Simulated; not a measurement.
An input for the program (BaH2 (Pnma)):

```yaml
crystal:
  lattice:
    - [6.792, 0.0, 0.0]
    - [0.0, 4.168, 0.0]
    - [0.0, 0.0, 7.858]
  atoms:
    - { symbol: Ba, position: [0.26029, 0.25, 0.88863] }
    - { symbol: Ba, position: [0.23971, 0.75, 0.38863] }
    - { symbol: Ba, position: [0.76029, 0.25, 0.61137] }
    - { symbol: Ba, position: [0.73971, 0.75, 0.11137] }
    - { symbol: H, position: [0.043, 0.25, 0.174] }
    - { symbol: H, position: [0.457, 0.75, 0.674] }
    - { symbol: H, position: [0.543, 0.25, 0.326] }
    - { symbol: H, position: [0.957, 0.75, 0.826] }
    - { symbol: H, position: [0.646, 0.25, 0.9135] }
    - { symbol: H, position: [0.854, 0.75, 0.4135] }
    - { symbol: H, position: [0.146, 0.25, 0.5865] }
    - { symbol: H, position: [0.354, 0.75, 0.0865] }
kpoints:
  mp_grid: { grid: [4, 4, 2] }
hamiltonian:
  xc: lda
  pseudopotentials: { kind: paw, paw: { folder: soft_1 }, xc_functional: pbe }
scf:
  occupations: { method: fixed }
gw:
  n_empty_bands: 361
  ecut_chi: 150
  qp_bands: [v1, c1]
  qp_kpoints: []
  bse:
    transition_bands: [v8, c8]
    qp_source: scissors
    spin: both
    broadening: 0.15
    e_max: 11
    de: 0.1
    n_excitons: 12
    scissors: 1.815
```

```sh
dft run input.yaml --threads 3 --pin off --max-ram 92160MiB --backend cuda --events-out ev --progress --plain --runs-dir out --devices 1 --max-vram 13GiB
```

**Question.** Estimate wall time and host memory on 1 × NVIDIA H100 80GB HBM3 (shared by 6 runs) with 3 threads of AMD EPYC 7R13 (Zen 3), shared host.

It took 37 s; on shared hardware allow 18 s to 74 s. Peak host memory was 2.3 GiB. The sizes that set the cost: 4329 plane waves a state, 18 irreducible k points, 385 bands summed, 911 plane waves in the screening, 2048 rows in the electron-hole matrix and 7 SCF cycles.

The kernel grows as the square of the matrix size, and full diagonalisation as its cube.

[Paths, hosts, dates, memory and timing lines, banners, echoed tables and standing remarks are left out of the program output.]

[Logs are printed without paths, hosts, clocks, repeated set-up lines and the standing remarks that a program may print on its own settings, such as how far it seeks lower states.]

[Runs of the session that timed out or met a known fault of the program may be left out.]

[Cells called generated may have been cut or substituted from an entry of the Crystallography Open Database or the Materials Project.]

[Hosts, paths, dates, database ids (printed as entryN), source tags and the programs' standing remarks are cut or masked in the printed files.]
